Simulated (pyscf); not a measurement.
Optimised with ωB97X-D3(BJ)/def2-SVP in PySCF.

Task: H₃Si–SiH₂–GeH₃ + HF + HF -> F–SiH(SiH₃)–GeH₃ + H₂ + HF
Surface: singlet. Broken: H–Si, F–H, F–H. Formed: F–Si, H–H, F–H. Give ΔE‡ and ΔE from ωB97M-D3(BJ)/def2-TZVP, relative to the separated reactants.

Result: ΔE‡ = 1.07 eV, ΔE = -0.97 eV. Zero-point energy shifts the barrier by +0.05 eV. It is a multi-bond step, with an imaginary mode of 1148i cm⁻¹. On the reactant side the descent ends in a bound adduct, 0.39 eV under the separated species and 1.49 eV under the saddle at ωB97X-D3(BJ)/def2-TZVP. On the product side the descent ends in a complex (not fully relaxed), 0.29 eV under the separated species and 2.37 eV under the saddle at ωB97X-D3(BJ)/def2-TZVP. One saddle was located; it need not be the lowest between these sides. Elements up to Kr have no core potential and no relativistic terms here.
